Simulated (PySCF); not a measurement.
Gas-phase reaction: HCN + 5 C₂H₄ → (CH₃)₃N + 2 C₄H₆ (butadiene)

Computed with PySCF (xtb for GFN2) and rigid-rotor harmonic-oscillator thermochemistry at 1 bar. † marks an energy on the PBE0/def2-TZVP geometry and frequencies; other levels use their own. MP2 freezes the core. 6-31G* has spherical d functions here. All species are closed-shell singlets. B3LYP is the form with VWN-RPA correlation. MP2 isn't extrapolated to the basis-set limit; its ΔH°(298 K) is -221.0 kJ in def2-SVP and -211.0 kJ in def2-TZVPP. The harmonic model lacks anharmonicity and excited electronic states, which grow with temperature; levels with a mode under 35 cm⁻¹ are left out. Internal rotation in (CH₃)₃N, C₄H₆ (butadiene) is treated as a harmonic vibration of one conformer, which makes the entropy rough.

```json
[
 {"level": "B3LYP/6-31G*", "ΔE electronic, kJ": "-263", "ΔH°(298 K), kJ": "-227", "ΔS°(298 K), J/K": "-456", "ΔG°(2500 K), kJ": "853"},
 {"level": "GFN2-xTB", "ΔE electronic, kJ": "-446", "ΔH°(298 K), kJ": "-414", "ΔS°(298 K), J/K": "-448", "ΔG°(2500 K), kJ": "636"},
 {"level": "HF/6-31G*", "ΔE electronic, kJ": "-198", "ΔH°(298 K), kJ": "-159", "ΔS°(298 K), J/K": "-458", "ΔG°(2500 K), kJ": "929"},
 {"level": "HF/def2-TZVP†", "ΔE electronic, kJ": "-153", "ΔH°(298 K), kJ": "-119", "ΔS°(298 K), J/K": "-455", "ΔG°(2500 K), kJ": "953"},
 {"level": "M06-2X/def2-TZVP†", "ΔE electronic, kJ": "-253", "ΔH°(298 K), kJ": "-219", "ΔS°(298 K), J/K": "-455", "ΔG°(2500 K), kJ": "853"},
 {"level": "MP2/def2-SVP†", "ΔE electronic, kJ": "-255", "ΔH°(298 K), kJ": "-221", "ΔS°(298 K), J/K": "-455", "ΔG°(2500 K), kJ": "852"},
 {"level": "MP2/def2-TZVPP†", "ΔE electronic, kJ": "-245", "ΔH°(298 K), kJ": "-211", "ΔS°(298 K), J/K": "-455", "ΔG°(2500 K), kJ": "862"},
 {"level": "PBE0/def2-QZVP†", "ΔE electronic, kJ": "-286", "ΔH°(298 K), kJ": "-252", "ΔS°(298 K), J/K": "-455", "ΔG°(2500 K), kJ": "820"},
 {"level": "LDA/def2-TZVP†", "ΔE electronic, kJ": "-421", "ΔH°(298 K), kJ": "-387", "ΔS°(298 K), J/K": "-455", "ΔG°(2500 K), kJ": "685"},
 {"level": "ωB97M-V/def2-TZVP†", "ΔE electronic, kJ": "-241", "ΔH°(298 K), kJ": "-207", "ΔS°(298 K), J/K": "-455", "ΔG°(2500 K), kJ": "866"},
 {"level": "ωB97X-V/def2-TZVP†", "ΔE electronic, kJ": "-265", "ΔH°(298 K), kJ": "-230", "ΔS°(298 K), J/K": "-455", "ΔG°(2500 K), kJ": "842"}
]
```
ΔH° is lowest at GFN2-xTB and highest at HF/def2-TZVP†. No reference value is set beside these.
